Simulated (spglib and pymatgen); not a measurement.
Space group P-62m (No. 189); a = 7.5967 Å, b = 7.5967 Å, c = 3.9621 Å, α = 90.00°, β = 90.00°, γ = 120.00°

```
atom  site  symmetry       x       y       z
----  ----  --------  ------  ------  ------
Ho      3f       m2m  0.0000  0.6013  0.0000
Bi      3g       m2m  0.7334  0.7334  0.5000
Rh      2d      -6..  0.3333  0.6667  0.5000
Rh      1a      -62m  0.0000  0.0000  0.0000
```

Question: Which reflections appear in the electron diffraction pattern down [110]?

Answer: one of each Friedel pair, out to 0.76 1/Å (kinematic intensities, thin crystal, no double diffraction; above 0.5 % of the strongest):

```json
[
 {"hkl": "001", "g (1/Å)": "0.252", "d (Å)": "3.962", "I (%)": "3.4"},
 {"hkl": "2 -2 0", "g (1/Å)": "0.304", "d (Å)": "3.289", "I (%)": "0.8"},
 {"hkl": "2 -2 1", "g (1/Å)": "0.395", "d (Å)": "2.531", "I (%)": "35"},
 {"hkl": "2 -2 -1", "g (1/Å)": "0.395", "d (Å)": "2.531", "I (%)": "35"},
 {"hkl": "3 -3 0", "g (1/Å)": "0.456", "d (Å)": "2.193", "I (%)": "53"},
 {"hkl": "002", "g (1/Å)": "0.505", "d (Å)": "1.981", "I (%)": "100"},
 {"hkl": "3 -3 1", "g (1/Å)": "0.521", "d (Å)": "1.919", "I (%)": "1.2"},
 {"hkl": "3 -3 -1", "g (1/Å)": "0.521", "d (Å)": "1.919", "I (%)": "1.2"},
 {"hkl": "4 -4 0", "g (1/Å)": "0.608", "d (Å)": "1.645", "I (%)": "6.1"},
 {"hkl": "4 -4 1", "g (1/Å)": "0.658", "d (Å)": "1.519", "I (%)": "4.2"},
 {"hkl": "4 -4 -1", "g (1/Å)": "0.658", "d (Å)": "1.519", "I (%)": "4.2"},
 {"hkl": "3 -3 2", "g (1/Å)": "0.680", "d (Å)": "1.470", "I (%)": "26"},
 {"hkl": "3 -3 -2", "g (1/Å)": "0.680", "d (Å)": "1.470", "I (%)": "26"},
 {"hkl": "003", "g (1/Å)": "0.757", "d (Å)": "1.321", "I (%)": "0.9"},
 {"hkl": "5 -5 0", "g (1/Å)": "0.760", "d (Å)": "1.316", "I (%)": "5.4"}
]
```

Structure: Materials Project mp-1205953, relaxed with DFT. (spglib and pymatgen; tolerance 0.01 Å.)
